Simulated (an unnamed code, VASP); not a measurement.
# Si (Silicon) in two plane-wave programs

One calculation is typed for both programs; each brings its own data sets and cutoff. How far apart do they land?

Main program and level: unnamed code; plane waves, with VASP 6.6.1 beside it; relaxation of cell and atoms at PBEsol and relaxation of cell and atoms at PBE.

## (1) The starting structure

It takes space group Fd-3m (No. 227, cubic). The conventional cell has a = 5.431 Å, b = 5.431 Å, c = 5.431 Å, α = 90.00°, β = 90.00°, γ = 90.00°. Nearest to Si lie 4 Si at 2.35 Å.

## (2) VASP: relaxation of cell and atoms, PBEsol

The relaxed volume is the usual yardstick between codes: its relative difference is about their pressure difference at one cell divided by the bulk modulus.

Lines of VASP's logs that name or quote its potential files are left out.

Input file INCAR:

```
SYSTEM = Si
PREC = Accurate
ENCUT = 450
EDIFF = 1E-07
NELM = 100
ISMEAR = 0
SIGMA = 0.03
LREAL = .FALSE.
ALGO = Normal
GGA = PS
NBANDS = 10
LORBIT = 11
LWAVE = .FALSE.
LCHARG = .FALSE.
KPAR = 8
IBRION = 2
NSW = 50
ISIF = 3
EDIFFG = -0.002
```

Input file POSCAR:

```
Si
1.0
    0.0000000000      2.7154800000      2.7154800000
    2.7154800000      0.0000000000      2.7154800000
    2.7154800000      2.7154800000      0.0000000000
Si
2
Direct
    0.7500000000      0.7500000000      0.7500000000
    0.5000000000      0.5000000000      0.5000000000
```

Input file KPOINTS:

```
Automatic mesh
0
Gamma
10 10 10
0 0 0
```

The projector-augmented-wave data sets are Si (PBE family, release 64).

Started as:

```
$ mpirun -np 8 vasp_std
```

Numbers of over 12 decimals in the logs are rounded to 6 here.

The program printed:

```text
[banner, memory and clock lines left out]
running    8 mpi-ranks, on    1 nodes
 distrk:  each k-point on    1 cores,    8 groups
 distr:  one band on    1 cores,    1 groups

 POSCAR found type information on POSCAR Si
 POSCAR found :  1 types and       2 ions
|                                                                             |
|           W    W    AA    RRRRR   N    N  II  N    N   GGGG   !!!           |
|           W    W   A  A   R    R  NN   N  II  NN   N  G    G  !!!           |
|           W    W  A    A  R    R  N N  N  II  N N  N  G       !!!           |
|           W WW W  AAAAAA  RRRRR   N  N N  II  N  N N  G  GGG   !            |
|           WW  WW  A    A  R   R   N   NN  II  N   NN  G    G                |
|           W    W  A    A  R    R  N    N  II  N    N   GGGG   !!!           |
|                                                                             |
|     For optimal performance we recommend to set                             |
|       NCORE = 2 up to number-of-cores-per-socket                            |
|     NCORE specifies how many cores store one orbital (NPAR=cpu/NCORE).      |
|     This setting can greatly improve the performance of VASP for DFT.       |
|     The default, NCORE=1 might be grossly inefficient on modern             |
|     multi-core architectures or massively parallel machines. Do your        |
|     Unfortunately you need to use the default for GW and RPA                |
|     calculations (for HF NCORE is supported but not extensively tested      |
|     yet).                                                                   |
|                                                                             |

|                                                                             |
|               ----> ADVICE to this user running VASP <----                  |
|                                                                             |
|     You enforced a specific xc type in the INCAR file but a different       |
|     [... a line on the potential file left out ...]
|     I HOPE YOU KNOW WHAT YOU ARE DOING!                                     |
|                                                                             |

 LDA part: xc-table for (Slater+PW92), standard interpolation
 POSCAR, INCAR and KPOINTS ok, starting setup
 FFT: planning ... GRIDC
 FFT: planning ... GRID_SOFT
 FFT: planning ... GRID
 WAVECAR not read
 entering main loop
       N       E                     dE             d eps       ncg     rms          rms(c)
DAV:   1     0.606648972391E+01    0.60665E+01   -0.32088E+03   940   0.585E+02
DAV:   2    -0.112494732414E+02   -0.17316E+02   -0.16710E+02  1296   0.830E+01
DAV:   3    -0.117129679755E+02   -0.46349E+00   -0.46271E+00  1196   0.128E+01
DAV:   4    -0.117160584671E+02   -0.30905E-02   -0.30901E-02  1182   0.130E+00
DAV:   5    -0.117160818202E+02   -0.23353E-04   -0.23352E-04  1148   0.100E-01    0.497E+00
DAV:   6    -0.115621817448E+02    0.15390E+00   -0.88152E-02  1062   0.127E+00    0.297E+00
DAV:   7    -0.114921960142E+02    0.69986E-01   -0.15528E-01  1064   0.177E+00    0.185E-01
DAV:   8    -0.114927249811E+02   -0.52897E-03   -0.52841E-03  1062   0.441E-01    0.791E-02
DAV:   9    -0.114927800508E+02   -0.55070E-04   -0.90249E-05  1262   0.665E-02    0.551E-02
DAV:  10    -0.114927911921E+02   -0.11141E-04   -0.11985E-05  1066   0.202E-02    0.907E-03
DAV:  11    -0.114927909061E+02    0.28595E-06   -0.43622E-07  1228   0.363E-03    0.230E-03
DAV:  12    -0.114927908862E+02    0.19946E-07   -0.13714E-07   994   0.242E-03
   1 F= -.11492791E+02 E0= -.11492791E+02  d E =-.114928E+02
 curvature:   0.00 expect dE= 0.000E+00 dE for cont linesearch  0.000E+00
 trial: gam= 0.00000 g(F)=  0.314E-48 g(S)=  0.274E-03 ort = 0.000E+00 (trialstep = 0.100E+01)
 search vector abs. value=  0.274E-03
 bond charge predicted
       N       E                     dE             d eps       ncg     rms          rms(c)
DAV:   1    -0.114929511286E+02   -0.16022E-03   -0.41628E-03  1008   0.302E-01    0.607E-02
DAV:   2    -0.114928707773E+02    0.80351E-04   -0.86097E-05  1006   0.515E-02    0.380E-02
DAV:   3    -0.114928292409E+02    0.41536E-04   -0.83310E-05  1022   0.385E-02    0.107E-02
DAV:   4    -0.114928290007E+02    0.24021E-06   -0.12839E-06  1070   0.779E-03    0.940E-03
DAV:   5    -0.114928281052E+02    0.89543E-06   -0.10956E-07   946   0.206E-03    0.190E-03
DAV:   6    -0.114928281423E+02   -0.37013E-07   -0.38538E-09   490   0.414E-04
   2 F= -.11492828E+02 E0= -.11492828E+02  d E =-.372561E-04
 trial-energy change:   -0.000037  1 .order   -0.000041   -0.000274    0.000191
 step:   0.5759(harm=  0.5891)  dis= 0.00000  next Energy=   -11.492869 (dE=-0.781E-04)
 bond charge predicted
       N       E                     dE             d eps       ncg     rms          rms(c)
DAV:   1    -0.114928888955E+02   -0.60790E-04   -0.75029E-04  1008   0.128E-01    0.259E-02
DAV:   2    -0.114928750094E+02    0.13886E-04   -0.15538E-05  1010   0.219E-02    0.162E-02
DAV:   3    -0.114928688544E+02    0.61549E-05   -0.15016E-05  1026   0.164E-02    0.457E-03
DAV:   4    -0.114928689628E+02   -0.10831E-06   -0.23025E-07  1006   0.331E-03    0.400E-03
DAV:   5    -0.114928692588E+02   -0.29603E-06   -0.18862E-08   490   0.883E-04    0.866E-04
DAV:   6    -0.114928692428E+02    0.15955E-07   -0.16013E-09   488   0.288E-04
   3 F= -.11492869E+02 E0= -.11492869E+02  d E =-.783566E-04
 curvature:  -0.29 expect dE=-0.329E-07 dE for cont linesearch -0.329E-07
 trial: gam=-0.01979 g(F)=  0.768E-49 g(S)=  0.112E-06 ort = 0.554E-05 (trialstep = 0.915E+00)
 search vector abs. value=  0.146E-09
 reached required accuracy - stopping structural energy minimisation
```

From OUTCAR (step 2):

```text
ion  position               nearest neighbor table
   1  0.750  0.750  0.750-   2 2.35   2 2.35   2 2.35   2 2.35
   2  0.500  0.500  0.500-   1 2.35   1 2.35   1 2.35   1 2.35

  LATTYP: Found a face centered cubic cell.
 ALAT       =     5.4309600000

 Subroutine GETGRP returns: Found 48 space group operations
 (whereof 24 operations were pure point group operations)

The static configuration has the point symmetry T_d .
 The point group associated with its full space group is O_h .

 Found     47 irreducible k-points:

   k-points           NKPTS =     47   k-points in BZ     NKDIM =     47   number of bands    NBANDS=     10

   dimension x,y,z NGX =    28 NGY =   28 NGZ =   28
   dimension x,y,z NGXF=    56 NGYF=   56 NGZF=   56

   ENCUT  =  450.0 eV  33.07 Ry    5.75 a.u.   6.64  6.64  6.64*2*pi/ulx,y,z

   NELECT =       8.0000    total number of electrons

 k-points in reciprocal lattice and weights: Automatic mesh
   0.00000000  0.00000000  0.00000000       0.001
   0.10000000  0.00000000  0.00000000       0.008
   0.20000000  0.00000000  0.00000000       0.008
   0.30000000  0.00000000  0.00000000       0.008
   0.40000000  0.00000000  0.00000000       0.008
   0.50000000  0.00000000  0.00000000       0.004
   0.10000000  0.10000000  0.00000000       0.006
   0.20000000  0.10000000  0.00000000       0.024
   0.30000000  0.10000000  0.00000000       0.024
[...]
-0.30000000  0.40000000  0.20000000       0.024
  -0.30000000  0.50000000  0.20000000       0.012

 average (electrostatic) potential at core
       1 -83.0664       2 -83.0664

 E-fermi :   5.9441

 k-point     1 :       0.0000    0.0000    0.0000
  band No.  band energies     occupation
      1      -6.2089      2.00000
      2       5.7628      2.00000
      3       5.7628      2.00000
      4       5.7628      2.00000
      5       8.2790      0.00000
      6       8.2790      0.00000
      7       8.2790      0.00000
      8       9.0562      0.00000
      9      13.4499      0.00000
    ...

 k-point     2 :       0.1000    0.0000    0.0000
  band No.  band energies     occupation
      1      -6.0778      2.00000
      2       4.6064      2.00000
      3       5.5622      2.00000
      4       5.5622      2.00000
      5       8.2771      0.00000
      6       8.5733      0.00000
      7       8.5733      0.00000
      8       9.9868      0.00000
      9      13.0765      0.00000
    ...

 k-point     3 :       0.2000    0.0000    0.0000
  band No.  band energies     occupation
      1      -5.6906      2.00000
      2       2.7364      2.00000
      3       5.1796      2.00000
      4       5.1796      2.00000
      5       7.9100      0.00000
      6       9.0804      0.00000
      7       9.0804      0.00000
      8      11.7364      0.00000
      9      12.7483      0.00000
    ...

  Total        0.0012430      0.0012430      0.0012430      0.0000000      0.0000000     -0.0000000
  in kB        0.0496003      0.0496003      0.0496003      0.0000000      0.0000000     -0.0000000
  external PRESSURE =       0.0496003 kB  Pullay stress =       0.0000000 kB

  energy-cutoff  :      450.00
  volume of cell :       40.15
      direct lattice vectors                 reciprocal lattice vectors
     0.000000000  2.717801468  2.717801468    -0.183972231  0.183972231  0.183972231
     2.717801468 -0.000000000  2.717801468     0.183972231 -0.183972231  0.183972231
     2.717801468  2.717801468  0.000000000     0.183972231  0.183972231 -0.183972231

 POSITION                                       TOTAL-FORCE (eV/Angst)
 -----------------------------------------------------------------------------------
      4.07670      4.07670      4.07670         0.000000      0.000000      0.000000
      2.71780      2.71780      2.71780        -0.000000     -0.000000     -0.000000
 -----------------------------------------------------------------------------------
    total drift:                                0.000000      0.000000     -0.000000

  FREE ENERGIE OF THE ION-ELECTRON SYSTEM (eV)
  ---------------------------------------------------
  free  energy   TOTEN  =       -11.4928692428 eV

  energy  without entropy=      -11.4928692428  energy(sigma->0) =      -11.49286924

 reached required accuracy - stopping structural energy minimisation

 total charge
# of ion       s       p       d       tot
------------------------------------------
    1        0.752   0.937   0.000   1.689
    2        0.752   0.937   0.000   1.689
--------------------------------------------------
tot          1.505   1.873   0.000   3.378

[... 3 further parts left out ...]
```

## (3) the unnamed code: relaxation of cell and atoms, PBEsol

The unnamed code runs on its default PAW (the set named soft_2) files.

The same cell, functional, mesh and smearing now go to the unnamed code, which takes its cutoff from its data sets.

Input file input.yaml:

```yaml
crystal:
  lattice:
    - [0.0, 2.71548, 2.71548]
    - [2.71548, 0.0, 2.71548]
    - [2.71548, 2.71548, 0.0]
  atoms:
    - { symbol: Si, position: [0.75, 0.75, 0.75] }
    - { symbol: Si, position: [0.5, 0.5, 0.5] }
hamiltonian:
  xc: pbesol
  pseudopotentials: { kind: paw }
kpoints:
  mp_grid: { grid: [10, 10, 10] }
scf:
  occupations: { method: gaussian, width: 0.03 }
relax:
  f_tol: 0.01
  max_steps: 60
  cell: { stress_tol: 0.05 }
output:
  forces: true
  stress: true
  write_density: true
  write_potential: true
  elf: true
  volumetric_format: npy
```

Started as:

```
$ dft run input.yaml --threads 4 --pin off --max-ram 9216MiB --backend cpu --events-out ev --progress --plain --runs-dir out
```

The program printed:

```text
Engine: dft, aarch64-unknown-linux-gnu
Pseudopotentials: kind: paw
Pseudopotential: Si, paw, valence charge 4, recommended cutoff 420 eV (normal), Si.paw
Functional definition: PBEsol
  exchange = pbesol_x
  correlation = pbesol_c
Crystal: 2 atoms, lattice volume = 40.047 Å³
Basis set: ecut = 420 eV, 749 PW (Γ), exchange–correlation on 54×54×54 points (8 copies of the dense FFT grid, shifted against one another)
Bands: 8, of which v1, the nominal top of the filled ones, is band 4 counted from 1 (3 counted from 0)
Symmetry: 48 space group operations
Space group: Fd-3m (ITA 227), of the structure as read, at distance tolerance 3.4e-5 Å
k-points: 47 of 1000
Non-local potential: Si, projectors of the file, l = 0: 2, l = 1: 2, l = 2: 2
PAW form: soft (Blöchl's): semilocal exchange-correlation on the pseudo side does not see the compensation charge
PAW frozen core: Si, regenerated for the run's functional, and the local potential with it (the file was generated under x = pbe(κ = 0.804, μ = 0.219515), c = pbe(β = 0.066725))
PAW one-centre angular grid: Si, 110 points (default); XC on 64 Gauss nodes
Initial density: superposition of atomic densities (neutral atoms: chi_scale 0, normalization atom), corrected by the library's trained network
Initial wavefunctions: pseudopotential atomic-orbital guess
Functional: x = pbesol(κ = 0.804, μ = 0.123457), c = pbesol(β = 0.046)
SCF iter   1: F=—  HF=-1242.984718 eV  |F-HF|=—  |Δ(HF+E_count)|=         —  Δρ=2.89e-3  dr2=3.74e-3  ethr=1.77e-3  ⟨swp⟩=6.1  Hψ=3388  notcnv=0
preconditioner: auto → none  [insulator: Δε(μ)=0.450 eV  Ē_g=9.422 eV  σ=0.030 eV  W_gap=1.00  n_scr=8 (ndim 8)  ℏωp=16.6 eV  f_vac=0.000  D(μ)=0.00/eV (n_scr^D=0)  ε∞_Penn≈4.1]
SCF iter   2: F=—  HF=-1242.984316 eV  |F-HF|=—  |Δ(HF+E_count)|=   4.02e-4  Δρ=1.09e-3  dr2=4.45e-4  ethr=4.67e-5  ⟨swp⟩=2.1  Hψ=892  notcnv=0
SCF iter   3: F=—  HF=-1242.984298 eV  |F-HF|=—  |Δ(HF+E_count)|=   1.80e-5  Δρ=1.81e-4  dr2=7.98e-6  ethr=5.57e-6  ⟨swp⟩=2.0  Hψ=564  notcnv=0
SCF iter   4: F=—  HF=-1242.984296 eV  |F-HF|=—  |Δ(HF+E_count)|=   2.22e-6  Δρ=1.70e-5  dr2=8.89e-8  ethr=9.97e-8  ⟨swp⟩=2.0  Hψ=527  notcnv=0
iter 5 did not close the SCF: its close was put off for the readings that it lacked (scf_convergence_deferred on its scf_iter line)
SCF iter   5: F=-1242.984296 eV  HF=-1242.984296 eV  |F-HF|=3.88e-10  |Δ(HF+E_count)|=   1.46e-8  Δρ=4.88e-6  dr2=5.36e-9  ethr=1.11e-9  ⟨swp⟩=1.9  Hψ=512  notcnv=0
SCF iter   6: F=-1242.984296 eV  HF=-1242.984296 eV  |F-HF|=3.05e-11  |Δ(HF+E_count)|=  9.18e-10  Δρ=5.61e-7  dr2=8.56e-11  ethr=6.70e-11  ⟨swp⟩=4.9  Hψ=1764  notcnv=0
SCF 1 converged in 6 iterations: F = -1242.984296 eV  dr2 = 8.56e-11
  greatest PAW one-centre occupation: 0.637 electrons in one spin orbital (limit 2), on the Si atom at site 1 (counted from 0), in its partial waves of l = 0
relax step   1: F+E_penalty+E_count = -1242.98429578 eV  Δ(F+E_penalty+E_count) = +0.000e0 eV  max|allowed force component| = 1.850e-17 eV/Å  Δτ_max = 0.0000 Å  P = +0.141 GPa  Ω = 40.047 Å³  (6 SCF iters, dr2 threshold 1.00e-7 eV, accepted)
[...]
relax step   2: F+E_penalty+E_count = -1242.98431244 eV  Δ(F+E_penalty+E_count) = -1.666e-5 eV  max|allowed force component| = 3.759e-17 eV/Å  Δτ_max = 0.0000 Å  P = +0.033 GPa  Ω = 40.093 Å³  energy of the carried Pulay correction = -8.150e-6 eV  (3 SCF iters, dr2 threshold 4.97e-8 eV, accepted)
[...]
relax step   3: F+E_penalty+E_count = -1242.98431344 eV  Δ(F+E_penalty+E_count) = -9.986e-7 eV  max|allowed force component| = 5.840e-17 eV/Å  Δτ_max = 0.0000 Å  P = +0.034 GPa  Ω = 40.093 Å³  stress off target by 3.36e-2 GPa  SCF on the basis re-selected at this cell (its energy is not comparable with the rows above)  (3 SCF iters)
basis re-selected at this cell: Δ(F+E_penalty+E_count) = -9.986e-7 eV, ΔP = +0.000 GPa vs the last step (what re-selecting the basis moved, of the pressure what is left beyond the Pulay correction that the steps carried, after the strain that the cell walked since its last selection, with what the two solves' SCF thresholds leave and, on support functions, any second-order correction that the steps lacked; it is no m [...]
SCF converged after 3 iterations
Free energy (F): -1242.984313 eV
Harris-Foulkes:  -1242.984313 eV  (|F-HF|=2.05e-12)
Internal energy: -1242.984313 eV  (E = F + TS)
E sigma→0 (E₀):  -1242.984313 eV
Fermi energy:    6.404610 eV
--- Per-component energies (eV) ---
  E_band       = 8.694388
  E_kinetic    = 80.536932
  E_local      = -54.683518  (includes V_loc(G=0)·N_el)
  E_nonlocal   = 52.110895
  E_hartree    = 14.647480
  E_xc         = -109.333487
  E_vxc        = -93.628967  (∫ρ·V_xc dr)
  E_paw        = -997.891609  (= ΣΔE_a)
  E_vpaw       = -4.935921  (= ΣTr[D̂ρ^β])
  E_aug_tail   = 0.000012  (compensation charges beyond the density's cutoff)
  E_ewald      = -228.434140
  E_core_change = 0.063121  (= ΣΔE_core)
  E_smearing   = -0.000000  (= −TS)
  E_closure    = 0.000000  (closes the sum)
  Σ components = -1242.984313   (vs F -1242.984313, Δ=0.00e0)
--- Forces (eV/Å), atoms counted from 1 ---
  atom   1  Si     0.00000000     0.00000000    -0.00000000
  atom   2  Si    -0.00000000    -0.00000000    -0.00000000
  max |Σ_I F_I| component: 4.39e-17 eV/Å
--- Stress (GPa, compression-positive) ---
        0.033616      -0.000000      -0.000000
       -0.000000       0.033616      -0.000000
       -0.000000      -0.000000       0.033616
  P = ⅓ Tr σ = 0.0336 GPa (0.336 kbar)
--- Band table (eV; the first three rows and the last of 47) ---
  k-point 0: bands = ["-5.8107", "6.1685", "6.1685", "6.1685", "8.6879", "8.6879", "8.6879", "9.4644"]
  k-point 1: bands = ["-5.6795", "5.0119", "5.9678", "5.9678", "8.6857", "8.9821", "8.9821", "10.3949"]
  k-point 2: bands = ["-5.2920", "3.1410", "5.5849", "5.5849", "8.3184", "9.4893", "9.4893", "12.1446"]
  k-point 46: bands = ["-1.5051", "-1.5051", "2.3494", "2.3494", "9.5127", "9.5127", "12.0252", "12.0252"]
--- Relaxed structure (2 steps of the walk, 2 accepted, 1 SCFs on fresh bases) ---
  F+E_penalty+E_count = -1242.98431344 eV   max|allowed force component| = 5.840e-17 eV/Å   (the final SCF, on the basis selected at the relaxed cell)
  cell:  # Å, volume = 40.0926 Å³
    - [0, 2.716511, 2.716511]
    - [2.716511, 0, 2.716511]
    - [2.716511, 2.716511, 0]
  atoms:
    - { symbol: Si, position: [0.750000, 0.750000, 0.750000] }
    - { symbol: Si, position: [0.500000, 0.500000, 0.500000] }
```

Wall time 1.7 s (4 threads of Arm Neoverse N1, shared host); peak memory 0.3 GiB; 5.5 s of CPU time.

(Continued in part 2 of 2.)

[Lines on the potential files, build, host, timing and source positions are cut from VASP's logs without a mark.]

[Logs are printed without paths, hosts, clocks, repeated set-up lines and the standing remarks that a program may print on its own settings, such as how far it seeks lower states.]

[Hosts, paths, dates, database ids (printed as entryN), source tags and the programs' standing remarks are cut or masked in the printed files.]
